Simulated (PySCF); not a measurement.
Gas-phase reaction: 4 (CH3)3SiH → 4 SiH4 + 3 C4H8 (isobutene)

Method: PySCF energies (xtb for GFN2) plus ideal-gas RRHO corrections (1 bar). † marks an energy on the PBE0/def2-TZVP geometry and frequencies; other levels use their own. MP2 freezes the core. All species are closed-shell singlets. MP2 isn't extrapolated to the basis-set limit.

MP2/def2-SVP† gives ΔH°(298 K) = 594 kJ.

Problem. What do GFN2-xTB, M06-2X/def2-TZVP†, HF/def2-TZVP† give?

Solution. GFN2-xTB: -10 kJ; M06-2X/def2-TZVP†: 689 kJ; HF/def2-TZVP†: 544 kJ. For scale, ΔH°(298 K) is 594 kJ at this level, 692 kJ at ωB97M-V/def2-TZVP†, and runs from -10 to 739 kJ over the 18 levels computed.
